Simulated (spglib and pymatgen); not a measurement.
Space group P4/mmm (No. 123); a = 3.8805 Å, b = 3.8805 Å, c = 3.7071 Å, α = 90.00°, β = 90.00°, γ = 90.00°

```csv
atom,site,symmetry,x,y,z
Cr,1a,4/mmm,0.0000,0.0000,0.0000
Co,1c,4/mmm,0.5000,0.5000,0.0000
Pt,2e,mmm.,0.0000,0.5000,0.5000
```

Q: Which reflections appear in the electron diffraction pattern down [112]?

A: one of each Friedel pair, out to 0.98 1/Å (kinematic intensities, thin crystal, no double diffraction; above 0.5 % of the strongest):

```
hkl      g (1/Å)  d (Å)  I (%)
-------  -------  -----  -----
1 -1 0     0.364  2.744     14
1 1 -1     0.453  2.206    100
2 0 -1     0.582  1.719    8.5
0 2 -1     0.582  1.719    8.5
2 -2 0     0.729  1.372     43
3 -1 -1    0.858  1.165     30
1 -3 1     0.858  1.165     30
2 2 -2     0.907  1.103     27
3 1 -2     0.977  1.023    3.2
1 3 -2     0.977  1.023    3.2
```

The structure is the DFT-relaxed one (GGA, GGA+U or r2SCAN) of Materials Project entry mp-570863. Worked out with spglib and pymatgen to 0.01 Å.
